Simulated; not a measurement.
# S on Ni(100): change of the work function, part 2 of 4

How does S on the hollow site change the work function of Ni(100) as the layer fills?

Plane-wave DFT, PBE, built-in PAW.

So far, work function, upper face (eV): step 2 (the clean slab) 4.88.

### Step 3. The covered slab, k-mesh 4×4×1, coverage 0.111 ML

System of this step: Ni36S (S/Ni(100)). The cell holds 37 atoms: 36 Ni and 1 S. Cell: a = 7.467 Å, b = 7.467 Å, c = 24.806 Å, α = 90.0°, β = 90.0°, γ = 90.0°. Vacuum lies along c.

The clean slab as it ended is repeated in the plane and the adsorbate is set on one face; the cell's size fixes the coverage, and the k-mesh shrinks with it to keep the sampling density about even. Adsorbate and upper layers relax, since the dipole depends on the height.

Contents of input.yaml:

```yaml
crystal:
  lattice:
    - [7.4670476094, 0.0, 0.0]
    - [0.0, 7.4670476094, 0.0]
    - [0.0, 0.0, 24.8059291211]
  atoms:
    - { symbol: Ni, position: [0.1666666667, 0.1666666667, 0.3628164846], spin: 0.76 }
    - { symbol: Ni, position: [0.0, 0.0, 0.4337672638], spin: 0.69 }
    - { symbol: Ni, position: [0.1666666667, 0.1666666667, 0.505610933], spin: 0.7 }
    - { symbol: Ni, position: [0.0, 0.0, 0.5738797985], spin: 0.76 }
    - { symbol: Ni, position: [0.1666666667, 0.5, 0.3628164846], spin: 0.76 }
    - { symbol: Ni, position: [0.0, 0.3333333333, 0.4337672638], spin: 0.69 }
    - { symbol: Ni, position: [0.1666666667, 0.5, 0.505610933], spin: 0.7 }
    - { symbol: Ni, position: [0.0, 0.3333333333, 0.5738797985], spin: 0.76 }
    - { symbol: Ni, position: [0.1666666667, 0.8333333333, 0.3628164846], spin: 0.76 }
    - { symbol: Ni, position: [0.0, 0.6666666667, 0.4337672638], spin: 0.69 }
    - { symbol: Ni, position: [0.1666666667, 0.8333333333, 0.505610933], spin: 0.7 }
    - { symbol: Ni, position: [0.0, 0.6666666667, 0.5738797985], spin: 0.76 }
    - { symbol: Ni, position: [0.5, 0.1666666667, 0.3628164846], spin: 0.76 }
    - { symbol: Ni, position: [0.3333333333, 0.0, 0.4337672638], spin: 0.69 }
    - { symbol: Ni, position: [0.5, 0.1666666667, 0.505610933], spin: 0.7 }
    - { symbol: Ni, position: [0.3333333333, 0.0, 0.5738797985], spin: 0.76 }
    - { symbol: Ni, position: [0.5, 0.5, 0.3628164846], spin: 0.76 }
    - { symbol: Ni, position: [0.3333333333, 0.3333333333, 0.4337672638], spin: 0.69 }
    - { symbol: Ni, position: [0.5, 0.5, 0.505610933], spin: 0.7 }
    - { symbol: Ni, position: [0.3333333333, 0.3333333333, 0.5738797985], spin: 0.76 }
    - { symbol: Ni, position: [0.5, 0.8333333333, 0.3628164846], spin: 0.76 }
    - { symbol: Ni, position: [0.3333333333, 0.6666666667, 0.4337672638], spin: 0.69 }
    - { symbol: Ni, position: [0.5, 0.8333333333, 0.505610933], spin: 0.7 }
    - { symbol: Ni, position: [0.3333333333, 0.6666666667, 0.5738797985], spin: 0.76 }
    - { symbol: Ni, position: [0.8333333333, 0.1666666667, 0.3628164846], spin: 0.76 }
    - { symbol: Ni, position: [0.6666666667, 0.0, 0.4337672638], spin: 0.69 }
    - { symbol: Ni, position: [0.8333333333, 0.1666666667, 0.505610933], spin: 0.7 }
    - { symbol: Ni, position: [0.6666666667, 0.0, 0.5738797985], spin: 0.76 }
    - { symbol: Ni, position: [0.8333333333, 0.5, 0.3628164846], spin: 0.76 }
    - { symbol: Ni, position: [0.6666666667, 0.3333333333, 0.4337672638], spin: 0.69 }
    - { symbol: Ni, position: [0.8333333333, 0.5, 0.505610933], spin: 0.7 }
    - { symbol: Ni, position: [0.6666666667, 0.3333333333, 0.5738797985], spin: 0.76 }
    - { symbol: Ni, position: [0.8333333333, 0.8333333333, 0.3628164846], spin: 0.76 }
    - { symbol: Ni, position: [0.6666666667, 0.6666666667, 0.4337672638], spin: 0.69 }
    - { symbol: Ni, position: [0.8333333333, 0.8333333333, 0.505610933], spin: 0.7 }
    - { symbol: Ni, position: [0.6666666667, 0.6666666667, 0.5738797985], spin: 0.76 }
    - { symbol: S, position: [0.1666666667, 0.1666666667, 0.6371835154] }
magnetization:
  spin_polarized: true
kpoints:
  mp_grid: { grid: [4, 4, 1] }
hamiltonian:
  xc: pbe
scf:
  occupations: { method: fermi_dirac, width: 0.1 }
  convergence: { dr2_threshold: 1.0e-08 }
efield:
  axis: 3
  dipole_correction: true
  ramp_position: 0.97
  ramp_width: 0.06
relax:
  f_tol: 0.02
  max_steps: 60
  constraints:
    - { sites: [0, 1, 4, 5, 8, 9, 12, 13, 16, 17, 20, 21, 24, 25, 28, 29, 32, 33] }
output:
  write_potential: true
  write_density: true
  volumetric_format: npy
```

Launch:

```bash
$ dft run input.yaml --threads 4 --pin off --max-ram 16384MiB --backend cpu --events-out ev --progress --plain --runs-dir out
```

Numbers of over 12 decimals in the logs are rounded to 6 here.

The log of the run:

```text
[...]
Crystal: 37 atoms, lattice volume = 1383.099 Å³
Basis set: ecut = 420 eV, 27011 PW (Γ), exchange–correlation on 100×100×360 points (8 copies of the dense FFT grid, shifted against one another)
Bands: 409, of which v1, the nominal top of the filled ones, is band 327 counted from 1 (326 counted from 0)
Symmetry: 8 space group operations
k-points: 6 of 16
[...]
Starting moments: Σ|m| = 26.19 μB on 36 of 37 sites
[...]
SCF iter   1: F=—  HF=-211083.828190 eV  |F-HF|=—  |Δ(HF+E_count)|=         —  Δρ=2.24e-2 (↑1.33e-2 ↓2.24e-2)  dr2=3.43e1  dr2_m=2.01e0  M=27.436 μB ∫|m|=28.641 μB  β_m=1.00  ethr=3.10e-3  p=-0.000 e·Å  D=-5.13e-7 V/Å  ΔV_dip=0.00 eV  dr2_dipole=2.15e-2  V_vac-E_F(+/−)=7.09/7.09 eV  ⟨swp⟩=9.8  Hψ=24648  notcnv=0  defer=423
[...]
SCF iter  18: F=-211119.766227 eV  HF=-211119.766227 eV  |F-HF|=2.68e-9  |Δ(HF+E_count)|=   1.78e-8  Δρ=4.73e-7 (↑1.01e-7 ↓4.73e-7)  dr2=7.66e-9  dr2_m=5.12e-10  M=24.155 μB ∫|m|=27.377 μB  ethr=1.00e-12  p=-0.068 e·Å  D=-8.84e-3 V/Å  ΔV_dip=0.22 eV  dr2_dipole=5.12e-11  V_vac-E_F(+/−)=5.11/4.89 eV  ⟨swp⟩=6.1  Hψ=31923  notcnv=0
SCF 1 converged in 18 iterations: F = -211119.766227 eV  dr2 = 7.66e-9
[...]
relax step   1: F+E_penalty+E_count = -211119.76622705 eV  Δ(F+E_penalty+E_count) = +0.000e0 eV  max|allowed force component| = 2.058e0 eV/Å  Δτ_max = 0.0000 Å  (18 SCF iters, accepted)
[...]
SCF iter  15: F=-211119.965058 eV  HF=-211119.965058 eV  |F-HF|=2.15e-9  |Δ(HF+E_count)|=   6.34e-9  Δρ=5.94e-7 (↑1.97e-7 ↓5.94e-7)  dr2=8.59e-9  dr2_m=6.89e-10  M=23.869 μB ∫|m|=27.061 μB  ethr=1.00e-12  p=-0.055 e·Å  D=-7.21e-3 V/Å  ΔV_dip=0.18 eV  dr2_dipole=5.96e-10  V_vac-E_F(+/−)=5.07/4.89 eV  ⟨swp⟩=6.3  Hψ=28117  notcnv=0
SCF 2 converged in 15 iterations: F = -211119.965058 eV  dr2 = 8.59e-9
[...]
relax step   2: F+E_penalty+E_count = -211119.96505809 eV  Δ(F+E_penalty+E_count) = -1.988e-1 eV  max|allowed force component| = 1.425e0 eV/Å  Δτ_max = 0.0884 Å  (15 SCF iters, accepted)
SCF iter   1: F=—  HF=-211120.149487 eV  |F-HF|=—  |Δ(HF+E_count)|=         —  Δρ=3.03e-3 (↑3.03e-3 ↓2.49e-3)  dr2=1.26e-1  dr2_m=6.23e-2  M=23.387 μB ∫|m|=26.583 μB  β_m=1.00  ethr=1.76e-4  p=-0.055 e·Å  D=-7.21e-3 V/Å  ΔV_dip=0.18 eV  dr2_dipole=1.24e-2  V_vac-E_F(+/−)=5.05/4.87 eV  ⟨swp⟩=5.4  Hψ=13002  notcnv=0  defer=554
[...]
SCF iter  15: F=-211120.134614 eV  HF=-211120.134614 eV  |F-HF|=1.57e-9  |Δ(HF+E_count)|=   1.61e-8  Δρ=4.88e-7 (↑2.44e-7 ↓4.88e-7)  dr2=4.22e-9  dr2_m=5.54e-10  M=23.232 μB ∫|m|=26.365 μB  ethr=1.00e-12  p=-0.038 e·Å  D=-4.91e-3 V/Å  ΔV_dip=0.12 eV  dr2_dipole=9.67e-12  V_vac-E_F(+/−)=5.00/4.88 eV  ⟨swp⟩=6.2  Hψ=30889  notcnv=0
SCF 3 converged in 15 iterations: F = -211120.134614 eV  dr2 = 4.22e-9
[...]
relax step   3: F+E_penalty+E_count = -211120.13461353 eV  Δ(F+E_penalty+E_count) = -1.696e-1 eV  max|allowed force component| = 1.975e-1 eV/Å  Δτ_max = 0.1678 Å  (15 SCF iters, accepted)
[...]
relax step   4: F+E_penalty+E_count = -211120.13887889 eV  Δ(F+E_penalty+E_count) = -4.265e-3 eV  max|allowed force component| = 4.147e-2 eV/Å  Δτ_max = 0.0144 Å  (12 SCF iters, accepted)
SCF iter   1: F=—  HF=-211120.140796 eV  |F-HF|=—  |Δ(HF+E_count)|=         —  Δρ=1.02e-4 (↑9.20e-5 ↓1.02e-4)  dr2=4.58e-4  dr2_m=3.51e-5  M=23.292 μB ∫|m|=26.431 μB  β_m=1.00  ethr=8.87e-7  p=-0.041 e·Å  D=-5.37e-3 V/Å  ΔV_dip=0.13 eV  dr2_dipole=3.98e-5  V_vac-E_F(+/−)=5.01/4.88 eV  ⟨swp⟩=3.3  Hψ=8751  notcnv=0  defer=531
[...]
SCF iter  12: F=-211120.139193 eV  HF=-211120.139193 eV  |F-HF|=4.51e-9  |Δ(HF+E_count)|=   2.01e-9  Δρ=3.00e-7 (↑3.38e-8 ↓3.00e-7)  dr2=3.59e-9  dr2_m=3.05e-10  M=23.289 μB ∫|m|=26.428 μB  ethr=1.00e-12  p=-0.041 e·Å  D=-5.32e-3 V/Å  ΔV_dip=0.13 eV  dr2_dipole=7.66e-10  V_vac-E_F(+/−)=5.01/4.88 eV  ⟨swp⟩=6.2  Hψ=26458  notcnv=0
SCF 5 converged in 12 iterations: F = -211120.139193 eV  dr2 = 3.59e-9
[...]
relax step   5: F+E_penalty+E_count = -211120.13919301 eV  Δ(F+E_penalty+E_count) = -3.141e-4 eV  max|allowed force component| = 5.971e-3 eV/Å  Δτ_max = 0.0030 Å  (12 SCF iters, accepted)
NSCF: frozen V_eff on 6 k-points
the search or the solves at the SCF's close seem to have found levels that the self-consistency loop had missed (the run counts 2). By its estimate they hold under 1e-12 electrons; where the run keeps them, the occupations were computed again with them
[...]
SCF converged after 12 iterations
Magnetization: 23.2894 μB (338.6447 up, 315.3553 down)
Absolute magnetization: 26.4524 μB (∫|ρ↑−ρ↓|, with the PAW one-centre terms)
[...]
Per-site moments (μB) at R_I (Å): [(0.761865, 1.026719), (0.702936, 1.022663), (0.740515, 1.022663), (0.446091, 0.903316), (0.755977, 1.026719), (0.702936, 1.022663), (0.700442, 1.006824), (0.446091, 0.903316), (0.755977, 1.026719), (0.678136, 1.026719), (0.700442, 1.006824), (0.730411, 1.004502), (0.755977, 1.026719), (0.702936, 1.022663), (0.700442, 1.006824), (0.446091, 0.903316), (0.760788, 1.026719), (0.702936,  [...]
Free energy (F): -211120.139193 eV
[...]
Internal energy: -211118.014887 eV  (E = F + TS)
E sigma→0 (E₀):  -211119.077040 eV
Entropy (-TS):   -2.124306 eV (-57.414 meV/atom)
Fermi energy:    1.811329 eV
Dipole field:    D = -0.005332 V/Å  (p = -0.040756 e·Å, saw-weighted, corrected)
Work function:   Φ+ = 5.0142 eV   Φ− = 4.8819 eV
[...]
--- Forces (eV/Å), atoms counted from 1 ---
  atom   1  Ni    -0.00000000     0.00000000     0.31304793
  atom   2  Ni    -0.01300210    -0.01300210    -0.33741998
  atom   3  Ni    -0.00000000     0.00000000     0.00597140
  atom   4  Ni     0.00009793     0.00009793     0.00267099
  atom   5  Ni     0.00000000     0.00179309     0.32288295
  atom   6  Ni    -0.01300210     0.01300210    -0.33741998
  atom   7  Ni     0.00000000    -0.00317827    -0.00068123
  atom   8  Ni     0.00009793    -0.00009793     0.00267099
  atom   9  Ni     0.00000000    -0.00179309     0.32288295
  atom  10  Ni    -0.02079216     0.00000000    -0.28956178
  atom  11  Ni     0.00000000     0.00317827    -0.00068123
  atom  12  Ni     0.00117827     0.00000000    -0.00186422
  atom  13  Ni     0.00179309     0.00000000     0.32288295
  atom  14  Ni     0.01300210    -0.01300210    -0.33741998
  atom  15  Ni    -0.00317827     0.00000000    -0.00068123
  atom  16  Ni    -0.00009793     0.00009793     0.00267099
  atom  17  Ni    -0.00325476    -0.00325476     0.34393862
  atom  18  Ni     0.01300210     0.01300210    -0.33741998
  atom  19  Ni     0.00032043     0.00032043    -0.00014217
  atom  20  Ni    -0.00009793    -0.00009793     0.00267099
  atom  21  Ni    -0.00325476     0.00325476     0.34393862
  atom  22  Ni     0.02079216     0.00000000    -0.28956178
  atom  23  Ni     0.00032043    -0.00032043    -0.00014217
  atom  24  Ni    -0.00117827     0.00000000    -0.00186422
  atom  25  Ni    -0.00179309     0.00000000     0.32288295
  atom  26  Ni     0.00000000    -0.02079216    -0.28956178
  atom  27  Ni     0.00317827     0.00000000    -0.00068123
  atom  28  Ni     0.00000000     0.00117827    -0.00186422
  atom  29  Ni     0.00325476    -0.00325476     0.34393862
  atom  30  Ni     0.00000000     0.02079216    -0.28956178
  atom  31  Ni    -0.00032043     0.00032043    -0.00014217
  atom  32  Ni     0.00000000    -0.00117827    -0.00186422
  atom  33  Ni     0.00325476     0.00325476     0.34393862
  atom  34  Ni    -0.00000000     0.00000000    -0.47395677
  atom  35  Ni    -0.00032043    -0.00032043    -0.00014217
  atom  36  Ni     0.00000000     0.00000000    -0.00154189
  atom  37  S      0.00000000     0.00000000    -0.00276201
  max |Σ_I F_I| component: 5.14e-5 eV/Å
--- Band table (eV; the first three rows and the last of 12) ---
  k-point 0 ↑: bands = [... 323 lower, 1.1416, 1.1552, 1.1566, 1.1566, 1.2031, 1.2093, 1.2426, 1.2512, ... 78 higher]
  k-point 1 ↑: bands = [... 323 lower, 1.1650, 1.1808, 1.1953, 1.2143, 1.2173, 1.2234, 1.2312, 1.2328, ... 78 higher]
  k-point 2 ↑: bands = [... 323 lower, 1.1815, 1.1859, 1.2013, 1.2026, 1.2294, 1.2406, 1.2829, 1.2839, ... 78 higher]
  k-point 5 ↓: bands = [... 323 lower, 1.9979, 2.0134, 2.0425, 2.0425, 2.1056, 2.1138, 2.1993, 2.2139, ... 78 higher]
--- Relaxed structure (5 steps of the walk, 5 accepted, 0 SCFs on fresh bases) ---
  F+E_penalty+E_count = -211120.13919301 eV   max|allowed force component| = 5.971e-3 eV/Å
  atoms:
    - { symbol: Ni, position: [0.166667, 0.166667, 0.362816] }
    - { symbol: Ni, position: [1.6666659794015235e-11, 1.6666659794015235e-11, 0.433767] }
    - { symbol: Ni, position: [0.166667, 0.166667, 0.504156] }
    - { symbol: Ni, position: [-0.00291684, -0.00291684, 0.576548] }
    - { symbol: Ni, position: [0.166667, 0.500000, 0.362816] }
    - { symbol: Ni, position: [1.6666659794015235e-11, 0.333333, 0.433767] }
    - { symbol: Ni, position: [0.166667, 0.499396, 0.505455] }
    - { symbol: Ni, position: [-0.00291684, 0.336250, 0.576548] }
    - { symbol: Ni, position: [0.166667, 0.833333, 0.362816] }
    - { symbol: Ni, position: [1.6666659794015235e-11, 0.666667, 0.433767] }
    - { symbol: Ni, position: [0.166667, 0.833937, 0.505455] }
    - { symbol: Ni, position: [-0.000542702, 0.666667, 0.573374] }
    - { symbol: Ni, position: [0.500000, 0.166667, 0.362816] }
    - { symbol: Ni, position: [0.333333, 1.6666659794015235e-11, 0.433767] }
    - { symbol: Ni, position: [0.499396, 0.166667, 0.505455] }
    - { symbol: Ni, position: [0.336250, -0.00291684, 0.576548] }
    - { symbol: Ni, position: [0.500000, 0.500000, 0.362816] }
    - { symbol: Ni, position: [0.333333, 0.333333, 0.433767] }
    - { symbol: Ni, position: [0.499643, 0.499643, 0.505408] }
    - { symbol: Ni, position: [0.336250, 0.336250, 0.576548] }
    - { symbol: Ni, position: [0.500000, 0.833333, 0.362816] }
    - { symbol: Ni, position: [0.333333, 0.666667, 0.433767] }
    - { symbol: Ni, position: [0.499643, 0.833690, 0.505408] }
    - { symbol: Ni, position: [0.333876, 0.666667, 0.573374] }
    - { symbol: Ni, position: [0.833333, 0.166667, 0.362816] }
    - { symbol: Ni, position: [0.666667, 1.6666659794015235e-11, 0.433767] }
    - { symbol: Ni, position: [0.833937, 0.166667, 0.505455] }
    - { symbol: Ni, position: [0.666667, -0.000542702, 0.573374] }
    - { symbol: Ni, position: [0.833333, 0.500000, 0.362816] }
    - { symbol: Ni, position: [0.666667, 0.333333, 0.433767] }
    - { symbol: Ni, position: [0.833690, 0.499643, 0.505408] }
    - { symbol: Ni, position: [0.666667, 0.333876, 0.573374] }
    - { symbol: Ni, position: [0.833333, 0.833333, 0.362816] }
    - { symbol: Ni, position: [0.666667, 0.666667, 0.433767] }
    - { symbol: Ni, position: [0.833690, 0.833690, 0.505408] }
    - { symbol: Ni, position: [0.666667, 0.666667, 0.573442] }
    - { symbol: S, position: [0.166667, 0.166667, 0.627357] }
```

Run time: 43 min. Hardware: 4 threads of Arm Neoverse V1, shared host; peak memory 11 GiB; 2.8 h of CPU time.

The steps of the relaxation:

```tsv
step	energy less that of the first step (eV)	largest force component (eV/Å)
1	0.0000	2.0579
2	-0.1988	1.4252
3	-0.3684	0.1975
4	-0.3727	0.0415
5	-0.3730	0.0060
```

Forces are held to the 8 operations that the run works with; a distortion that breaks them can't arise in this run.

The atoms that moved most (Å):

```tsv
atom	dx	dy	dz	length
S37	0.000	0.000	-0.244	0.244
Ni4	-0.022	-0.022	0.066	0.073
Ni16	0.022	-0.022	0.066	0.073
Ni8	-0.022	0.022	0.066	0.073
Ni20	0.022	0.022	0.066	0.073
Ni3	0.000	0.000	-0.036	0.036
Ni28	0.000	-0.004	-0.013	0.013
Ni12	-0.004	0.000	-0.013	0.013
```

The relaxed structure:

```cif
data_structure
_symmetry_space_group_name_H-M 'P 1'
_symmetry_Int_Tables_number 1
_cell_length_a 7.4670
_cell_length_b 7.4670
_cell_length_c 24.8059
_cell_angle_alpha 90.000
_cell_angle_beta 90.000
_cell_angle_gamma 90.000
_cell_volume 1383.10
loop_
_atom_site_label
_atom_site_type_symbol
_atom_site_fract_x
_atom_site_fract_y
_atom_site_fract_z
_atom_site_occupancy
Ni1 Ni 0.16667 0.16667 0.36282 1
Ni2 Ni 0.00000 0.00000 0.43377 1
Ni3 Ni 0.16667 0.16667 0.50416 1
Ni4 Ni 0.99708 0.99708 0.57655 1
Ni5 Ni 0.16667 0.50000 0.36282 1
Ni6 Ni 0.00000 0.33333 0.43377 1
Ni7 Ni 0.16667 0.49940 0.50546 1
Ni8 Ni 0.99708 0.33625 0.57655 1
Ni9 Ni 0.16667 0.83333 0.36282 1
Ni10 Ni 0.00000 0.66667 0.43377 1
Ni11 Ni 0.16667 0.83394 0.50546 1
Ni12 Ni 0.99946 0.66667 0.57337 1
Ni13 Ni 0.50000 0.16667 0.36282 1
Ni14 Ni 0.33333 0.00000 0.43377 1
Ni15 Ni 0.49940 0.16667 0.50546 1
Ni16 Ni 0.33625 0.99708 0.57655 1
Ni17 Ni 0.50000 0.50000 0.36282 1
Ni18 Ni 0.33333 0.33333 0.43377 1
Ni19 Ni 0.49964 0.49964 0.50541 1
Ni20 Ni 0.33625 0.33625 0.57655 1
Ni21 Ni 0.50000 0.83333 0.36282 1
Ni22 Ni 0.33333 0.66667 0.43377 1
Ni23 Ni 0.49964 0.83369 0.50541 1
Ni24 Ni 0.33388 0.66667 0.57337 1
Ni25 Ni 0.83333 0.16667 0.36282 1
Ni26 Ni 0.66667 0.00000 0.43377 1
Ni27 Ni 0.83394 0.16667 0.50546 1
Ni28 Ni 0.66667 0.99946 0.57337 1
Ni29 Ni 0.83333 0.50000 0.36282 1
Ni30 Ni 0.66667 0.33333 0.43377 1
Ni31 Ni 0.83369 0.49964 0.50541 1
Ni32 Ni 0.66667 0.33388 0.57337 1
Ni33 Ni 0.83333 0.83333 0.36282 1
Ni34 Ni 0.66667 0.66667 0.43377 1
Ni35 Ni 0.83369 0.83369 0.50541 1
Ni36 Ni 0.66667 0.66667 0.57344 1
S37 S 0.16667 0.16667 0.62736 1
```

This step gave:

```
energy at zero smearing        : -211119.0770 eV
total moment                   : 23.29 μB
work function, upper face      : 5.014 eV
work function, lower face      : 4.882 eV
dipole along the normal        : -0.04076 e·Å
step between the vacuum levels : 0.1323 eV
```

Running mean over 1.76 Å of the planar mean; the ramp of the sawtooth is left out. Table of electron's electrostatic potential energy less the Fermi level by z:

z (Å), electron's electrostatic potential energy less the Fermi level (eV) and a bar from the least value:
```
        4        4.9 ##############################
        5        4.9 ##############################
        6        4.8 ##############################
        7        4.4 #############################
        8       -1.7 #################
        9       -9.9 #
       10      -10.3 #
       11      -10.3 #
       12      -10.3 #
       13      -10.6 
       14      -10.4 
       15       -5.8 #########
       16        2.8 ##########################
       17        4.7 #############################
       18        5.0 ##############################
       19        5.0 ##############################
       20        5.0 ##############################
       21        5.0 ##############################
```

Site moment by element, in μB:

```tsv
element	atoms	mean	spread (r.m.s.)	least	largest
Ni	36	0.684	0.092	0.446	0.764
S	1	0.023	0.000	0.023	0.023
```

The atoms farthest from the mean of their element:

```tsv
atom	x, y, z (Å)	site moment (μB)
Ni16	2.51, -0.02, 14.30	0.446
Ni8	-0.02, 2.51, 14.30	0.446
Ni20	2.51, 2.51, 14.30	0.446
Ni4	-0.02, -0.02, 14.30	0.446
Ni36	4.98, 4.98, 14.22	0.764
Ni1	1.24, 1.24, 9.00	0.762
Ni21	3.73, 6.22, 9.00	0.761
Ni17	3.73, 3.73, 9.00	0.761
```

The relaxation took 5 steps and lowered the energy by 0.37 eV; the largest force on the free atoms ends at 0.0060 eV/Å.

The covered face has 5.01 eV, +0.13 eV against the clean one; the bare back face has moved by -0.00 eV, a measure of how thin the slab is.

(Continued in part 3 of 4.)

[Logs are printed without paths, hosts, clocks, repeated set-up lines and the standing remarks that a program may print on its own settings, such as how far it seeks lower states.]

[Hosts, paths, dates, database ids (printed as entryN), source tags and the programs' standing remarks are cut or masked in the printed files.]

[Maps of the electrostatic potential energy from the program leave out the sawtooth potential of an applied field or a dipole correction, so their vacuum need not be flat; planar profiles and work functions include it.]
